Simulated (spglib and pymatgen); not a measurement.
```
HoMg2
1.0
    0.00000     4.24254     4.24254
    4.24254     0.00000     4.24254
    4.24254     4.24254     0.00000
Ho Mg
2 4
Cartesian
  2.12127   2.12127   2.12127
  0.00000   0.00000   0.00000
  3.18190   5.30317   3.18190
  5.30317   5.30317   5.30317
  5.30317   3.18190   3.18190
  3.18190   3.18190   5.30317
```

Determine the space group and list the independent atoms.

Cubic, point group m-3m, Pearson symbol cF24, cubic Laves (MgCu2 type) structure; the primitive cell holds 6 atoms. Sites, in one of the equivalent choices of origin:

Space group Fd-3m, origin choice 1 (No. 227); a = 8.4851 Å, b = 8.4851 Å, c = 8.4851 Å, α = 90.00°, β = 90.00°, γ = 90.00°

```json
[
 {"atom": "Ho", "site": "8b", "symmetry": "-43m", "x": "0.5000", "y": "0.5000", "z": "0.5000"},
 {"atom": "Mg", "site": "16c", "symmetry": ".-3m", "x": "0.1250", "y": "0.1250", "z": "0.1250"}
]
```

Structure: Materials Project mp-1184860, relaxed with DFT. By spglib and pymatgen, symprec 0.01 Å.
